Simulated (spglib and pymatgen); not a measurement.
Simulated powder pattern, Fe Kα, λ = 1.93735 Å (kinematic, ideal powder, no thermal factors, no anomalous dispersion; the 14 strongest lines at most, above 1 %, up to 2θ = 90°):

```csv
2θ (°),I/Imax (%)
25.93,72
42.98,100
50.88,39
62.41,18
68.75,17
78.77,38
84.60,14
```

Problem. To which candidate does the pattern belong?
A. TlCl, Pm-3m (No. 221), a = b = c = 3.8375 Å, α = β = γ = 90.00°
B. TlI, Pm-3m (No. 221), a = b = c = 4.2382 Å, α = β = γ = 90.00°
C. NaTl, Fd-3m, origin choice 1 (No. 227), a = b = c = 7.4787 Å, α = β = γ = 90.00°
D. TlCl, Fm-3m (No. 225), a = b = c = 6.4391 Å, α = β = γ = 90.00°

Solution. C, NaTl, Fd-3m, origin choice 1 (No. 227), a = b = c = 7.4787 Å, α = β = γ = 90.00°

Other candidates: TlCl, DFT-relaxed, Materials Project mp-23167; TlCl, DFT-relaxed, Materials Project mp-569639; TlI, DFT-relaxed, Materials Project mp-23197.

Structure: Materials Project mp-1564, relaxed with DFT. By spglib and pymatgen, symprec 0.01 Å.
